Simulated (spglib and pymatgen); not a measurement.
**La3SbO3: one structure**

```cif
data_La12O12Sb4
_chemical_formula_sum 'La12 Sb4 O12'
_space_group_name_H-M_alt 'C2/m'
_space_group_IT_number 12
_space_group_name_Hall '-C 2y'
_cell_length_a 13.87482
_cell_length_b 4.11787
_cell_length_c 12.36155
_cell_angle_alpha 90.000
_cell_angle_beta 118.601
_cell_angle_gamma 90.000
loop_
_atom_site_label
_atom_site_type_symbol
_atom_site_symmetry_multiplicity
_atom_site_Wyckoff_symbol
_atom_site_fract_x
_atom_site_fract_y
_atom_site_fract_z
_atom_site_occupancy
La1 La 4 i 0.38106 0.00000 0.05578 1
La2 La 4 i 0.37242 0.00000 0.60109 1
La3 La 4 i 0.15382 0.00000 0.70682 1
Sb1 Sb 4 i 0.12215 0.00000 0.18250 1
O1 O 4 i 0.31067 0.50000 0.08904 1
O2 O 4 i 0.43547 0.00000 0.29802 1
O3 O 4 i 0.16103 0.00000 0.51189 1
```

Problem. List the strongest reflections for Cu Kα radiation (λ = 1.54184 Å).

Solution. Simulated powder pattern, Cu Kα, λ = 1.54184 Å (kinematic, ideal powder, no thermal factors, no anomalous dispersion; the 30 strongest lines at most, above 1 %, up to 2θ = 90°):

| 2θ (°) | d (Å) | I/Imax (%) | hkl |
|---|---|---|---|
| 28.91 | 3.088 | 52 | (-2 0 4) |
| 29.33 | 3.045 | 57 | (400) |
| 29.65 | 3.013 | 100 | (-3 1 2) |
| 30.20 | 2.960 | 88 | (112) |
| 31.03 | 2.882 | 5.1 | (-1 1 3) |
| 36.37 | 2.471 | 5.4 | (113) |
| 36.70 | 2.449 | 4.3 | (-2 0 5) |
| 39.83 | 2.263 | 4.2 | (-5 1 3) |
| 40.82 | 2.211 | 15 | (-6 0 4) |
| 42.47 | 2.129 | 16 | (204) |
| 42.72 | 2.116 | 8.7 | (-3 1 5) |
| 43.98 | 2.059 | 24 | (020) |
| 50.98 | 1.791 | 3.9 | (205) |
| 51.35 | 1.779 | 16 | (-5 1 6) |
| 51.86 | 1.763 | 18 | (-7 1 2) |
| 52.39 | 1.746 | 13 | (-1 1 6) |
| 52.90 | 1.731 | 17 | (512) |
| 53.49 | 1.713 | 18 | (-2 2 4) |
| 53.74 | 1.706 | 20 | (420) |
| 54.10 | 1.695 | 5.1 | (-7 1 5) |
| 60.81 | 1.523 | 4.8 | (-1 1 7) |
| 61.55 | 1.507 | 9.8 | (-6 2 4)+(315) |
| 62.79 | 1.480 | 9.8 | (224) |
| 67.50 | 1.388 | 4.0 | (-9 1 6) |
| 72.04 | 1.311 | 7.9 | (-3 3 2) |
| 72.33 | 1.306 | 7.4 | (132) |
| 78.05 | 1.224 | 4.4 | (820)+(-4 0 10) |
| 79.48 | 1.206 | 5.9 | (317)+(009) |
| 86.75 | 1.123 | 4.2 | (-7 3 2) |
| 87.57 | 1.114 | 4.1 | (532) |

Coordinates from mp-1104307 of the Materials Project (computed, not measured). (spglib and pymatgen; tolerance 0.01 Å.)
